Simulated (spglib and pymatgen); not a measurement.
# TmHfF7 in P2₁

Space group P2₁ (No. 4); a = 5.916 Å, b = 5.605 Å, c = 8.069 Å, α = γ = 90.00°, β = 102.76°

```
atom  site  symmetry       x       y       z
----  ----  --------  ------  ------  ------
Tm      2a         1  0.3456  0.8017  0.3141
Hf      2a         1  0.8127  0.2923  0.2257
F       2a         1  0.4594  0.1052  0.4777
F       2a         1  0.0741  0.0673  0.2309
F       2a         1  0.0512  0.5490  0.2411
F       2a         1  0.4564  0.0099  0.7889
F       2a         1  0.2439  0.8021  0.0253
F       2a         1  0.1327  0.7976  0.5222
F       2a         1  0.3816  0.4985  0.7829
```

Problem. Generate every atomic position in the conventional cell.

Solution. 18 atoms, in fractional coordinates:

| atom | x | y | z |
|---|---|---|---|
| Tm | 0.3456 | 0.8017 | 0.3141 |
| Tm | 0.6544 | 0.3017 | 0.6859 |
| Hf | 0.1873 | 0.7923 | 0.7743 |
| Hf | 0.8127 | 0.2923 | 0.2257 |
| F | 0.4594 | 0.1052 | 0.4777 |
| F | 0.5406 | 0.6052 | 0.5223 |
| F | 0.0741 | 0.0673 | 0.2309 |
| F | 0.9259 | 0.5673 | 0.7691 |
| F | 0.0512 | 0.5490 | 0.2411 |
| F | 0.9488 | 0.0490 | 0.7589 |
| F | 0.4564 | 0.0099 | 0.7889 |
| F | 0.5436 | 0.5099 | 0.2111 |
| F | 0.2439 | 0.8021 | 0.0253 |
| F | 0.7561 | 0.3021 | 0.9747 |
| F | 0.1327 | 0.7976 | 0.5222 |
| F | 0.8673 | 0.2976 | 0.4778 |
| F | 0.3816 | 0.4985 | 0.7829 |
| F | 0.6184 | 0.9985 | 0.2171 |

The structure is the DFT-relaxed one (GGA, GGA+U or r2SCAN) of Materials Project entry mp-1207968. Analysis: spglib and pymatgen, 0.01 Å.
